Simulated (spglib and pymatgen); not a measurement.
Film: Hf2CN, R-3m, hexagonal axes (No. 166), a = b = 3.2354 Å, c = 15.8481 Å, α = β = 90.00°, γ = 120.00°.

Substrate: Cu, Fm-3m (No. 225), a = b = c = 3.5774 Å, α = β = γ = 90.00°; face (001).

How well do low-index faces of Hf2CN match Cu (001)? Give a small common cell within about 3 % in length and 1 % in angle.

Several could match; the one computed here: lattice matching after Zur and McGill, cells up to 250 Å², about 3 % in length and 1 % in angle, strain as put on the film; geometry alone, chemistry at the interface ignored.

| film face | film meshes | substrate meshes | area (Å²) | side 1 (Å) | side 2 (Å) | angle (°) | strain 1 (%) | strain 2 (%) |
|---|---|---|---|---|---|---|---|---|
| (001) | 14 | 20 | 128.0 | 5.66 | 22.63 | 90.0 | +0.9 | -0.1 |
| (100) | none | – | – | – | – | – | – | – |
| (110) | 5 | 24 | 153.6 | 5.66 | 27.24 | 85.2 | +0.9 | +2.9 |
| (012) | 7 | 20 | 128.0 | 5.66 | 22.63 | 90.0 | +0.9 | -0.1 |

Cu: Structure: Materials Project mp-30, relaxed with DFT.

Coordinates from mp-1223850 of the Materials Project (computed, not measured). (spglib and pymatgen; tolerance 0.01 Å.)
